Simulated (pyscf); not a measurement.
PySCF, gas phase, ωB97X-D3(BJ)/def2-SVP geometries.

Problem. For the elementary gas-phase step H₂N–SiH₂–NH₂ (SMILES N[SiH2]N) + NH₃ (SMILES N) → H₂N–SiH(NH₂)–NH₂ (SMILES N[SiH](N)N) + H₂ (SMILES [H][H]) (singlet surface; H–Si, H–N broken, N–Si, H–H formed), what barrier and reaction energy does ωB97M-D3(BJ)/def2-TZVP give, measured from the separated reactants?

Solution. ΔE‡ = 28.8 kcal/mol, ΔE = -12.2 kcal/mol. Zero-point energy shifts the barrier by 0.0 kcal/mol. It is a four-centre exchange, with an imaginary mode of 1370i cm⁻¹. On the reactant side the descent ends in an adduct with a N–Si contact, 7.6 kcal/mol over the separated species and 21.6 kcal/mol under the saddle at ωB97X-D3(BJ)/def2-TZVP. What is counted as formed (N–Si) is already present as a longer contact in the reactant adduct; forming that adduct is a step of its own. At the saddle there is also a short H–Si contact that neither side keeps. This is the saddle that the search found; another between the same sides may lie lower.
